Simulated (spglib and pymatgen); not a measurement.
## Rb2Mn3S4 structure problem

This cell was written in a non-standard basis with a shifted origin.

```yaml
crystal:
  lattice:
    - [6.00732, 0.00000, 0.00000]
    - [3.00366, -5.66974, -6.87338]
    - [3.00366, 5.66974, -6.87338]
  atoms:
    - { symbol: Mn, position: [0.52812, 0.23366, 0.58543] }
    - { symbol: Mn, position: [0.52812, 0.51106, 0.30803] }
    - { symbol: Mn, position: [0.02812, 0.01106, 0.80803] }
    - { symbol: Mn, position: [0.52812, 0.95626, 0.86283] }
    - { symbol: Mn, position: [0.02812, 0.73366, 0.08543] }
    - { symbol: Mn, position: [0.02812, 0.45626, 0.36283] }
    - { symbol: Rb, position: [0.54039, 0.60411, 0.71498] }
    - { symbol: Rb, position: [0.01585, 0.36321, 0.95588] }
    - { symbol: Rb, position: [0.51585, 0.10411, 0.21498] }
    - { symbol: Rb, position: [0.04039, 0.86321, 0.45588] }
    - { symbol: S, position: [0.20913, 0.46920, 0.55213] }
    - { symbol: S, position: [0.14487, 0.96920, 0.05213] }
    - { symbol: S, position: [0.91137, 0.76696, 0.84989] }
    - { symbol: S, position: [0.70913, 0.70036, 0.32097] }
    - { symbol: S, position: [0.64487, 0.20036, 0.82097] }
    - { symbol: S, position: [0.41137, 0.99812, 0.61873] }
    - { symbol: S, position: [0.34711, 0.49812, 0.11873] }
    - { symbol: S, position: [0.84711, 0.26696, 0.34989] }
```

### Question
What is the symmetry of this crystal? Give space group, standard cell and sites.

### Answer
Orthorhombic, point group mmm, Pearson symbol oI36; the primitive cell holds 18 atoms. Sites, in one of the equivalent choices of origin:

Space group Ibam (No. 72); a = 6.0073 Å, b = 11.3395 Å, c = 13.7468 Å, α = β = γ = 90.00°

```
atom  site  symmetry       x       y       z
----  ----  --------  ------  ------  ------
Rb      8j       ..m  0.2377  0.1204  0.0000
Mn      4b       222  0.0000  0.5000  0.2500
Mn      8g       .2.  0.0000  0.2226  0.2500
S      16k         1  0.2179  0.3656  0.1489
```

Coordinates from mp-1105776 of the Materials Project (computed, not measured). By spglib and pymatgen, symprec 0.01 Å.
